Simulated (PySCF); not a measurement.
Gas-phase reaction: 2 HF + C₃H₄ (cyclic) ⇌ C₂H₅F + CHF

Method: PySCF energies plus ideal-gas RRHO corrections (1 bar). † marks an energy on the PBE0/def2-TZVP geometry and frequencies. MP2 freezes the core. All species are closed-shell singlets. CHF: computed as isolated molecules; such fragments, hydroxides, amides, oligomers or adducts are transient or little studied in the gas. MP2 isn't extrapolated to the basis-set limit; its ΔH°(298 K) is 139.1 kJ in def2-SVP and 166.2 kJ in def2-TZVPP. The harmonic model lacks anharmonicity and excited electronic states, which grow with temperature; levels with a mode under 35 cm⁻¹ are left out. Internal rotation in C₂H₅F is treated as a harmonic vibration of one conformer, which makes the entropy rough.

| level | ΔE electronic, kJ | ΔH°(298 K), kJ | ΔS°(298 K), J/K | ΔG°(1800 K), kJ |
|---|---|---|---|---|
| MP2/def2-SVP† | 131 | 139 | -103 | 339 |
| MP2/def2-TZVPP† | 158 | 166 | -103 | 366 |
| PBE/def2-TZVP† | 115 | 123 | -103 | 323 |
| PBE0/def2-QZVP† | 128 | 136 | -103 | 336 |
| PBE0/def2-SVP† | 84 | 92 | -103 | 292 |
| r2SCAN/def2-TZVP† | 107 | 115 | -103 | 315 |
| LDA/def2-TZVP† | 117 | 125 | -103 | 325 |
ΔH° is lowest at PBE0/def2-SVP† and highest at MP2/def2-TZVPP†. No reference value is set beside these.
